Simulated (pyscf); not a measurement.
Structures and frequencies: ωB97X-D3(BJ)/def2-SVP in PySCF.

Question: For the elementary gas-phase step `[GeH3][S][GeH3]` + `[BrH]` → `[GeH3][Br]` + `[SH][GeH3]` (singlet surface; Ge–S, Br–H broken, Br–Ge, H–S formed), what barrier and reaction energy does ωB97M-D3(BJ)/def2-TZVP give, measured from the separated reactants?

Answer: ΔE‡ = 0.89 eV, ΔE = -0.33 eV. Zero-point energy shifts the barrier by +0.07 eV. It is a four-centre exchange, with an imaginary mode of 168i cm⁻¹. On the reactant side the descent ends in a complex, 0.23 eV under the separated species and 1.00 eV under the saddle at ωB97X-D3(BJ)/def2-TZVP. On the product side the descent ends in a complex (not fully relaxed), 0.23 eV under the separated species and 1.30 eV under the saddle at ωB97X-D3(BJ)/def2-TZVP. At ωB97X-D3(BJ)/def2-TZVP the barrier from the zero used here is 0.77 eV. This is the saddle that the search found; another between the same sides may lie lower. Elements up to Kr have no core potential and no relativistic terms here.
